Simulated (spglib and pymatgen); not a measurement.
# Dy2Ga3Cu: a form to analyse

This cell was written in a non-standard basis with a shifted origin.

```
Dy2Ga3Cu
1.0
   -3.69726    -4.92937    -4.27904
   -0.62154    -4.44155     5.65361
   -3.75018     1.88511     1.06869
Cu Dy Ga
2 4 6
Direct
  0.81217   0.99177   0.76868
  0.31217   0.99177   0.26868
  0.97884   0.79422   0.26868
  0.47884   0.79422   0.76868
  0.97884   0.26298   0.26868
  0.47884   0.26298   0.76868
  0.14551   0.48089   0.76868
  0.31217   0.57388   0.26868
  0.64551   0.48089   0.26868
  0.81217   0.57388   0.76868
  0.14551   0.04667   0.76868
  0.64551   0.04667   0.26868
```

Q: What is the symmetry of this crystal? Give space group, standard cell and sites.

A: Trigonal, point group 3m, Pearson symbol hP6; the primitive cell holds 6 atoms. Sites, in one of the equivalent choices of origin:

Space group P3m1 (No. 156); a = b = 4.331 Å, c = 7.216 Å, α = β = 90.00°, γ = 120.00°

```tsv
atom	site	symmetry	x	y	z
Dy	1b	3m.	0.3333	0.6667	0.7308
Dy	1b	3m.	0.3333	0.6667	0.2621
Ga	1c	3m.	0.6667	0.3333	0.4784
Ga	1c	3m.	0.6667	0.3333	0.0442
Ga	1a	3m.	0.0000	0.0000	0.9512
Cu	1a	3m.	0.0000	0.0000	0.5333
```

Coordinates from mp-1225325 of the Materials Project (computed, not measured). By spglib and pymatgen, symprec 0.01 Å.
